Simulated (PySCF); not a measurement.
Gas-phase reaction: 2 GeI4 + Ge2H6 → 4 GeI2 + 6 H

Energies from PySCF, thermal terms from the rigid-rotor harmonic-oscillator model, ideal gas at 1 bar. † marks an energy on the PBE0/def2-TZVP geometry and frequencies; other levels use their own. CCSD(T) freezes the core. Open shells (unrestricted): H (multiplicity 2); the rest are closed-shell singlets. B3LYP is the form with VWN-RPA correlation. I: scalar-relativistic def2 core potential, no spin-orbit coupling. Ge: all electrons, no relativistic terms. CCSD(T) isn't extrapolated to the basis-set limit. The harmonic model lacks anharmonicity and excited electronic states, which grow with temperature; levels with a mode under 35 cm⁻¹ are left out. Internal rotation in Ge2H6 is treated as a harmonic vibration of one conformer, which makes the entropy rough. Soft modes under 120 cm⁻¹ make the harmonic entropy rough for GeI4, GeI2.

ΔH° and ΔS° at 298 K: B3LYP/def2-TZVP† 1406 kJ, 866 J/K; CCSD(T)/def2-SVP† 1480 kJ, 866 J/K; HF/def2-TZVP† 1197 kJ, 866 J/K; PBE/def2-SVP 1375 kJ, 861 J/K; PBE0/def2-QZVP† 1460 kJ, 866 J/K; PBE0/def2-TZVP 1460 kJ, 866 J/K.

With the heat capacities included, give log10 K (1 bar) at 600, 800, 1200, 1800, 2000 K from B3LYP/def2-TZVP†, CCSD(T)/def2-SVP†, HF/def2-TZVP†, PBE/def2-SVP, PBE0/def2-QZVP†, PBE0/def2-TZVP.


```tsv
T (K)	B3LYP/def2-TZVP†	CCSD(T)/def2-SVP†	HF/def2-TZVP†	PBE/def2-SVP	PBE0/def2-QZVP†	PBE0/def2-TZVP
600	-76.7	-83.2	-58.5	-74.3	-81.4	-81.4
800	-45.9	-50.7	-32.2	-44.1	-49.4	-49.4
1200	-15.0	-18.2	-5.9	-14.0	-17.4	-17.3
1800	5.5	3.3	11.5	6.0	3.9	3.9
2000	9.5	7.6	15.0	10.0	8.1	8.1
```
